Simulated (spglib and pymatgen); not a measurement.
Space group I2₁2₁2₁ (No. 24); a = 5.870 Å, b = 5.976 Å, c = 10.930 Å, α = 90.00°, β = 90.00°, γ = 90.00°

| atom | site | symmetry | x | y | z |
|---|---|---|---|---|---|
| Ga | 4c | ..2 | 0.5000 | 0.2500 | 0.1185 |
| Ag | 4c | ..2 | 0.0000 | 0.2500 | 0.3839 |
| Se | 4a | 2.. | 0.2802 | 0.0000 | 0.2500 |
| S | 4b | .2. | 0.2500 | 0.4600 | 0.0000 |

### Question
Describe the stacking of atomic layers parallel to (100) and the surface mesh of an ideal cut.

### Answer
Surface mesh 5.976 Å × 10.930 Å, angle 90.0°, area 65.32 Å². The stacking repeats (up to a lateral shift) every 2.935 Å. Layers (atoms within 0.1 Å grouped), per mesh:

```
layer  height (Å)    atoms  gap to next (Å)
-----  ----------  -------  ---------------
1            0.00  Ag2 Ga2             1.29
2            1.29       Se             0.18
3            1.47       S2             0.18
4            1.64       Se             1.29
```

Coordinates from mp-1224845 of the Materials Project (computed, not measured). Worked out with spglib and pymatgen to 0.01 Å.
